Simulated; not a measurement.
# A single-molecule junction: 2,6-anthraquinone with amine ends, between Au (111) faces with adatoms

Where do the molecule's levels lie against the Fermi level, and what passes?

Main program and level: unnamed code; DFT PBE, plane waves, PAW; relaxation of a junction, electrodes held but for their tips, in the first sound run; inputs show where later runs differ.

## (1) Starting point

The cell holds 102 atoms: 74 Au, 2 N, 14 C, 2 O and 10 H. Its edges and angles: a = 8.825 Å, b = 8.825 Å, c = 33.003 Å, α = 90.0°, β = 90.0°, γ = 60.0°. Electrodes: Au (111) 3x3 face with an adatom; the apex atoms were set 11.723 Å apart; the free molecule is Nc1ccc2c(c1)C(=O)c1ccc(N)cc1C2=O. Regions: lower lead, 37 atoms (37 Au); bridge, 28 atoms (2 N, 14 C, 2 O and 10 H); upper lead, 37 atoms (37 Au). The structure is stacked along c, and the current runs across the ab planes.

## (2) Relaxation of the scattering region

The bridge and the electrodes' tips relax, while 72 atoms stay at the lead's spacing, so that the ends still repeat as a lead.

The input, input.yaml:

```yaml
crystal:
  lattice:
    - [8.8246926292, 0.0, 0.0]
    - [4.4123463146, 7.6424079975, 0.0]
    - [0.0, 0.0, 33.0026519746]
  atoms:
    - { symbol: Au, position: [0.722222222, 0.722222222, 0.0] }
    - { symbol: Au, position: [0.722222222, 0.055555556, 0.0] }
    - { symbol: Au, position: [0.722222222, 0.388888889, 0.0] }
    - { symbol: Au, position: [0.055555556, 0.722222222, 0.0] }
    - { symbol: Au, position: [0.055555556, 0.055555556, 0.0] }
    - { symbol: Au, position: [0.055555556, 0.388888889, 0.0] }
    - { symbol: Au, position: [0.388888889, 0.722222222, 0.0] }
    - { symbol: Au, position: [0.388888889, 0.055555556, 0.0] }
    - { symbol: Au, position: [0.388888889, 0.388888889, 0.0] }
    - { symbol: Au, position: [0.833333333, 0.833333333, 0.072775276] }
    - { symbol: Au, position: [0.833333333, 0.166666667, 0.072775276] }
    - { symbol: Au, position: [0.833333333, 0.5, 0.072775276] }
    - { symbol: Au, position: [0.166666667, 0.833333333, 0.072775276] }
    - { symbol: Au, position: [0.166666667, 0.166666667, 0.072775276] }
    - { symbol: Au, position: [0.166666667, 0.5, 0.072775276] }
    - { symbol: Au, position: [0.5, 0.833333333, 0.072775276] }
    - { symbol: Au, position: [0.5, 0.166666667, 0.072775276] }
    - { symbol: Au, position: [0.5, 0.5, 0.072775276] }
    - { symbol: Au, position: [0.944444444, 0.944444444, 0.145550553] }
    - { symbol: Au, position: [0.944444444, 0.277777778, 0.145550553] }
    - { symbol: Au, position: [0.944444444, 0.611111111, 0.145550553] }
    - { symbol: Au, position: [0.277777778, 0.944444444, 0.145550553] }
    - { symbol: Au, position: [0.277777778, 0.277777778, 0.145550553] }
    - { symbol: Au, position: [0.277777778, 0.611111111, 0.145550553] }
    - { symbol: Au, position: [0.611111111, 0.944444444, 0.145550553] }
    - { symbol: Au, position: [0.611111111, 0.277777778, 0.145550553] }
    - { symbol: Au, position: [0.611111111, 0.611111111, 0.145550553] }
    - { symbol: Au, position: [0.055555556, 0.055555556, 0.218325829] }
    - { symbol: Au, position: [0.055555556, 0.388888889, 0.218325829] }
    - { symbol: Au, position: [0.055555556, 0.722222222, 0.218325829] }
[... 7 lines left out ...]
    - { symbol: "N", position: [0.516198637, 0.27599714, 0.320023967] }
    - { symbol: C, position: [0.469180909, 0.342014986, 0.359331953] }
    - { symbol: C, position: [0.292799979, 0.439464836, 0.370226957] }
    - { symbol: C, position: [0.24330811, 0.51999163, 0.408178654] }
    - { symbol: C, position: [0.370726615, 0.507982496, 0.435253309] }
    - { symbol: C, position: [0.31782803, 0.593956904, 0.475234052] }
    - { symbol: O, position: [0.163140962, 0.673968647, 0.484991076] }
    - { symbol: C, position: [0.453702231, 0.582721904, 0.503189029] }
    - { symbol: C, position: [0.405077763, 0.663066447, 0.541326469] }
    - { symbol: C, position: [0.530817515, 0.65798726, 0.567892966] }
    - { symbol: C, position: [0.707198453, 0.560538008, 0.556997891] }
    - { symbol: C, position: [0.756690314, 0.480012002, 0.519046106] }
    - { symbol: C, position: [0.629271704, 0.492021149, 0.491971455] }
    - { symbol: C, position: [0.682170227, 0.40604688, 0.4519907] }
    - { symbol: O, position: [0.8368573, 0.326035345, 0.442233648] }
    - { symbol: C, position: [0.546296183, 0.417281159, 0.424035805] }
    - { symbol: C, position: [0.594920713, 0.336935998, 0.385898429] }
    - { symbol: "N", position: [0.483799916, 0.724004098, 0.607201027] }
    - { symbol: H, position: [0.430301945, 0.24775887, 0.306283049] }
    - { symbol: H, position: [0.642031559, 0.177482434, 0.317152334] }
    - { symbol: H, position: [0.191712922, 0.453803157, 0.349144424] }
    - { symbol: H, position: [0.105293667, 0.593301414, 0.416244196] }
    - { symbol: H, position: [0.267956156, 0.730091297, 0.550225244] }
    - { symbol: H, position: [0.808285576, 0.546199608, 0.578080455] }
    - { symbol: H, position: [0.894704292, 0.406704292, 0.510980363] }
    - { symbol: H, position: [0.732042106, 0.269911344, 0.376999635] }
    - { symbol: H, position: [0.569696358, 0.752242554, 0.620941979] }
    - { symbol: H, position: [0.357966846, 0.822518188, 0.610072788] }
[... 29 lines left out ...]
    - { symbol: Au, position: [0.611111111, 0.944444444, 0.927224724] }
    - { symbol: Au, position: [0.611111111, 0.277777778, 0.927224724] }
    - { symbol: Au, position: [0.944444444, 0.611111111, 0.927224724] }
    - { symbol: Au, position: [0.944444444, 0.944444444, 0.927224724] }
    - { symbol: Au, position: [0.944444444, 0.277777778, 0.927224724] }
    - { symbol: Au, position: [0.277777778, 0.611111111, 0.927224724] }
    - { symbol: Au, position: [0.277777778, 0.944444444, 0.927224724] }
    - { symbol: Au, position: [0.277777778, 0.277777778, 0.927224724] }
kpoints:
  mp_grid: { grid: [2, 2, 1] }
scf:
  occupations: { method: fermi_dirac, width: 0.1 }
hamiltonian:
  xc: pbe
relax:
  constraints:
    - { sites: [0, 1, 2, 3, 4, 5, 6, 7, 8, 9, 10, 11, 12, 13, 14, 15, 16, 17, 18, 19, 20, 21, 22, 23, 24, 25, 26, 27, 28, 29, 30, 31, 32, 33, 34, 35, 66, 67, 68, 69, 70, 71, 72, 73, 74, 75, 76, 77, 78, 79, 80, 81, 82, 83, 84, 85, 86, 87, 88, 89, 90, 91, 92, 93, 94, 95, 96, 97, 98, 99, 100, 101] }
  f_tol: 0.05
  max_steps: 35
```

The run is started by

```sh
$ dft run input.yaml --threads 16 --pin off --max-ram 61440MiB --backend cuda --events-out ev --progress --plain --runs-dir out --max-vram 78GiB
```

Numbers of over 12 decimals in the logs are rounded to 6 here.

Log:

```text
Warning: the atoms were moved onto the symmetric positions of the space group found under crystal.symmetry.tolerance 1.0e-5 (fractional; no operation is sought that the atoms, as they stand in a round, miss by more than twice it, and no atom is moved by as much as it), and the run uses the moved positions. Before a round's move an operation carried an atom to 3.89e-5 Å from where it should land, the largest such dist [...]
[...]
SCF 1 converged in 7 iterations: F = -978614.403490 eV  dr2 = 5.44e-5
[...]
relax step   2: F+E_penalty+E_count = -978614.69483419 eV  Δ(F+E_penalty+E_count) = -2.913e-1 eV  max|allowed force component| = 6.546e-1 eV/Å  Δτ_max = 0.1985 Å  (6 SCF iters, dr2 threshold 1.00e-4 eV, accepted)
[...]
SCF 4 converged in 9 iterations: F = -978614.805542 eV  dr2 = 8.64e-9
[...]
relax step   5: F+E_penalty+E_count = -978614.82415471 eV  Δ(F+E_penalty+E_count) = -1.861e-2 eV  max|allowed force component| = 1.054e-1 eV/Å  Δτ_max = 0.1231 Å  (9 SCF iters, accepted)
[...]
SCF 7 converged in 7 iterations: F = -978614.855716 eV  dr2 = 4.66e-6
[...]
relax step   8: F+E_penalty+E_count = -978614.86992363 eV  Δ(F+E_penalty+E_count) = -1.421e-2 eV  max|allowed force component| = 3.779e-1 eV/Å  Δτ_max = 0.1564 Å  (6 SCF iters, dr2 threshold 8.04e-5 eV, accepted)
[...]
SCF 10 converged in 6 iterations: F = -978614.898164 eV  dr2 = 2.93e-5
[...]
relax step  11: F+E_penalty+E_count = -978614.90301148 eV  Δ(F+E_penalty+E_count) = -4.847e-3 eV  max|allowed force component| = 1.592e-1 eV/Å  Δτ_max = 0.1042 Å  (6 SCF iters, dr2 threshold 2.27e-5 eV, accepted)
[...]
SCF 13 converged in 8 iterations: F = -978614.907657 eV  dr2 = 3.98e-8
[...]
- { symbol: O, position: [0.184405, 0.566861, 0.492746] }
    - { symbol: C, position: [0.443863, 0.580816, 0.502651] }
    - { symbol: C, position: [0.387957, 0.653624, 0.540820] }
    - { symbol: C, position: [0.495378, 0.690333, 0.564967] }
    - { symbol: C, position: [0.657415, 0.660698, 0.550328] }
    - { symbol: C, position: [0.712633, 0.589971, 0.512002] }
    - { symbol: C, position: [0.608308, 0.546949, 0.487986] }
    - { symbol: C, position: [0.672901, 0.464125, 0.448150] }
    - { symbol: O, position: [0.815595, 0.433139, 0.434479] }
    - { symbol: C, position: [0.556137, 0.419184, 0.424574] }
    - { symbol: C, position: [0.612043, 0.346376, 0.386405] }
    - { symbol: N, position: [0.445530, 0.740920, 0.605517] }
    - { symbol: H, position: [0.488556, 0.207140, 0.307168] }
    - { symbol: H, position: [0.685880, 0.180900, 0.317217] }
    - { symbol: H, position: [0.259691, 0.309402, 0.357904] }
    - { symbol: H, position: [0.161770, 0.434569, 0.427110] }
    - { symbol: H, position: [0.262123, 0.675034, 0.551801] }
    - { symbol: H, position: [0.740309, 0.690598, 0.569321] }
    - { symbol: H, position: [0.838230, 0.565431, 0.500115] }
    - { symbol: H, position: [0.737877, 0.324966, 0.375423] }
    - { symbol: H, position: [0.511444, 0.792860, 0.620057] }
    - { symbol: H, position: [0.314120, 0.819100, 0.610008] }
    - { symbol: Au, position: [0.509849, 0.493028, 0.644669] }
    - { symbol: Au, position: [0.277778, 0.277778, 0.708899] }
    - { symbol: Au, position: [0.277777778, 0.611111, 0.708899] }
    - { symbol: Au, position: [0.277778, 0.944444, 0.708899] }
    - { symbol: Au, position: [0.611111111, 0.277778, 0.708899] }
    - { symbol: Au, position: [0.611111111, 0.611111, 0.708899] }
    - { symbol: Au, position: [0.611111111, 0.944444, 0.708899] }
    - { symbol: Au, position: [0.944444, 0.277778, 0.708899] }
    - { symbol: Au, position: [0.944444, 0.611111, 0.708899] }
    - { symbol: Au, position: [0.944444, 0.944444, 0.708899] }
    - { symbol: Au, position: [0.388889, 0.388888889, 0.781674] }
    - { symbol: Au, position: [0.388889, 0.722222, 0.781674] }
    - { symbol: Au, position: [0.388888889, 0.055556, 0.781674] }
    - { symbol: Au, position: [0.722222, 0.388888889, 0.781674] }
    - { symbol: Au, position: [0.722222, 0.722222, 0.781674] }
    - { symbol: Au, position: [0.722222222, 0.055556, 0.781674] }
    - { symbol: Au, position: [0.055556, 0.388888889, 0.781674] }
    - { symbol: Au, position: [0.055556, 0.722222, 0.781674] }
    - { symbol: Au, position: [0.055556, 0.055556, 0.781674] }
    - { symbol: Au, position: [0.5, 0.5, 0.854449] }
    - { symbol: Au, position: [0.500000, 0.833333, 0.854449] }
    - { symbol: Au, position: [0.5, 0.166667, 0.854449] }
    - { symbol: Au, position: [0.833333, 0.5, 0.854449] }
    - { symbol: Au, position: [0.833333, 0.833333, 0.854449] }
    - { symbol: Au, position: [0.833333, 0.166667, 0.854449] }
    - { symbol: Au, position: [0.166667, 0.5, 0.854449] }
    - { symbol: Au, position: [0.166666667, 0.833333, 0.854449] }
    - { symbol: Au, position: [0.166667, 0.166667, 0.854449] }
    - { symbol: Au, position: [0.611111111, 0.611111, 0.927225] }
    - { symbol: Au, position: [0.611111111, 0.944444, 0.927225] }
    - { symbol: Au, position: [0.611111111, 0.277778, 0.927225] }
    - { symbol: Au, position: [0.944444, 0.611111, 0.927225] }
    - { symbol: Au, position: [0.944444, 0.944444, 0.927225] }
    - { symbol: Au, position: [0.944444, 0.277778, 0.927225] }
    - { symbol: Au, position: [0.277777778, 0.611111, 0.927225] }
    - { symbol: Au, position: [0.277778, 0.944444, 0.927225] }
    - { symbol: Au, position: [0.277778, 0.277778, 0.927225] }
```

It took 31 s on 1 × NVIDIA GB200 with 16 threads of Arm Neoverse V2, shared host; peak memory 2 GiB.

Step by step:

| step | energy less that of the first step (eV) | largest force component (eV/Å) |
| --- | --- | --- |
| 1 | 0.0000 | 1.3217 |
| 2 | -0.2913 | 0.6546 |
| 3 | -0.3900 | 0.1594 |
| 4 | -0.4021 | 0.1539 |
| 5 | -0.4207 | 0.1054 |
| 6 | -0.4369 | 0.1396 |
| 7 | -0.4522 | 0.2835 |
| 8 | -0.4664 | 0.3779 |
| 9 | -0.4816 | 0.3060 |
| 10 | -0.4947 | 0.2147 |
| 11 | -0.4995 | 0.1592 |
| 12 | -0.5025 | 0.0816 |
| 13 | -0.5042 | 0.0262 |

The atoms that moved most (Å):

```csv
atom,dx,dy,dz,length
H59,-0.202,-1.213,0.359,1.281
H62,0.202,1.213,-0.359,1.281
H58,-0.037,-1.104,0.289,1.141
H61,0.037,1.104,-0.289,1.141
O44,-0.285,-0.819,0.256,0.904
O52,0.285,0.819,-0.256,0.904
C41,-0.096,-0.840,0.232,0.877
C49,0.096,0.840,-0.232,0.877
```

This step gave:

| Item | Value |
| --- | --- |
| energy at zero smearing | -978614.3006 eV |

The largest force component on a free atom ends at 0.026 eV/Å, under the limit of 0.05. The apex atoms end 11.95 Å apart, and their nearest bridge atoms lie at 2.35 Å (Au–N) and 2.35 Å (Au–N).

(Continued in part 2 of 3.)

[Logs are printed without paths, hosts, clocks, repeated set-up lines and the standing remarks that a program may print on its own settings, such as how far it seeks lower states.]

[Hosts, paths, dates, database ids (printed as entryN), source tags and the programs' standing remarks are cut or masked in the printed files.]
